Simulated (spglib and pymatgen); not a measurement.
```cif
data_Al8Ni4Y4
_chemical_formula_sum 'Y4 Al8 Ni4'
_space_group_name_H-M_alt 'Cmcm'
_space_group_IT_number 63
_space_group_name_Hall '-C 2c 2'
_cell_length_a 4.01848
_cell_length_b 10.29220
_cell_length_c 6.85028
_cell_angle_alpha 90.000
_cell_angle_beta 90.000
_cell_angle_gamma 90.000
loop_
_space_group_symop_operation_xyz
  'x, y, z'
  '-x, -y, -z'
  '-x, -y, z+1/2'
  'x, y, -z+1/2'
  'x, -y, -z'
  '-x, y, z'
  '-x, y, -z+1/2'
  'x, -y, z+1/2'
  'x+1/2, y+1/2, z'
  '-x+1/2, -y+1/2, -z'
  '-x+1/2, -y+1/2, z+1/2'
  'x+1/2, y+1/2, -z+1/2'
  'x+1/2, -y+1/2, -z'
  '-x+1/2, y+1/2, z'
  '-x+1/2, y+1/2, -z+1/2'
  'x+1/2, -y+1/2, z+1/2'
loop_
_atom_site_label
_atom_site_type_symbol
_atom_site_symmetry_multiplicity
_atom_site_Wyckoff_symbol
_atom_site_fract_x
_atom_site_fract_y
_atom_site_fract_z
_atom_site_occupancy
Y1 Y 4 c 0.00000 0.05921 0.75000 1
Al1 Al 8 f 0.00000 0.66186 0.05568 1
Ni1 Ni 4 c 0.00000 0.21624 0.25000 1
```

Task: Do the factor-group analysis of the Γ-point phonons.

Result: Point group mmm, 8 atoms in the primitive cell, 24 modes. Γ = 4Ag + 3B1g + B2g + 4B3g + Au + 4B1u + 4B2u + 3B3u. Acoustic: B1u + B2u + B3u. IR active: 3B1u + 3B2u + 2B3u. Raman active: 4Ag + 3B1g + B2g + 4B3g. Silent: Au. (Labels as in phonopy's character tables, standard setting.)

Structure: Materials Project mp-13094, relaxed with DFT. By spglib and pymatgen, symprec 0.01 Å.
